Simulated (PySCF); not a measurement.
A structure optimised at PBE-D3(BJ)/def2-SVP, used in a PySCF frequency run:

```xyz
10

O      1.8270    -0.1869    -1.4140
Si     0.2867    -0.4725    -0.8838
F      0.2393    -1.7741     0.1081
O     -0.2838     0.8035     0.0078
Si    -1.1558     1.0564     1.4256
H      2.4507     0.1689    -0.7570
H     -0.5420    -0.7484    -2.0813
H     -2.3893     0.1968     1.4493
H     -1.5456     2.5039     1.4578
H     -0.3051     0.7379     2.6233
```

Q: Write its SMILES and formula.

A: O[Si@@H](F)O[SiH3], FH₅O₂Si₂

Q: What are its rotational constants (standard atomic weights)?

A: 5.9720, 1.7715, 1.5029 GHz
